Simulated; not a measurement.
Starting geometry of a relaxation: [Al(Me)2F]+ (intended: bonds 2 Al–C, 1 Al–F, 6 C–H), torsions set: C2-Al1-C6-H7 = 180 deg, C6-Al1-C2-H3 = 120 deg.

```xyz
10

Al    -0.4120     0.2977    -0.3770
C      1.4171     0.0587    -1.1143
H      1.4211    -0.5191    -2.0411
H      2.0793    -0.4681    -0.4222
H      1.8836     1.0264    -1.3257
C     -1.1144    -0.2860     1.3867
H     -2.1662    -0.0160     1.5202
H     -0.5700     0.1902     2.2082
H     -1.0455    -1.3666     1.5260
F     -1.4929     1.0827    -1.3609
```
Charge +1, spin multiplicity 2.

The numbers are results of PBE/def2-TZVP, unrestricted as run, not measurements.

After 7 energy evaluations the energy has fallen by 10.5 kcal/mol and the intended bonds are there. The end point (Cs): very flat minimum (lowest mode 11 cm⁻¹; its symmetry is not resolved). The set torsions now read -179, 121°.

Final geometry:
Bond lengths (Å): Al1–C2 2.036, Al1–C6 2.032, Al1–F10 1.633, C2–H3 1.102, C2–H4 1.093, C2–H5 1.102, C6–H7 1.103, C6–H8 1.097, C6–H9 1.096; angles (°): C2–Al1–C6 111.0, C2–Al1–F10 123.6, C6–Al1–F10 125.4, Al1–C2–H3 99.7, Al1–C2–H4 111.3, Al1–C2–H5 99.7, H3–C2–H4 114.7, H3–C2–H5 114.4, H4–C2–H5 114.8, Al1–C6–H7 97.6, Al1–C6–H8 106.8, Al1–C6–H9 107.1, H7–C6–H8 114.8, H7–C6–H9 114.8, H8–C6–H9 113.8.

At the end point <S²> = 0.76. Bonds are judged by distance (1.2 times the sum of covalent radii, 1.32 for bridging hydrogen, 1.5 where pieces are held stiffly; atoms across a flat four-ring of two O, N, S or halogen bridges, and doubly bridged s-block atoms, are not joined).
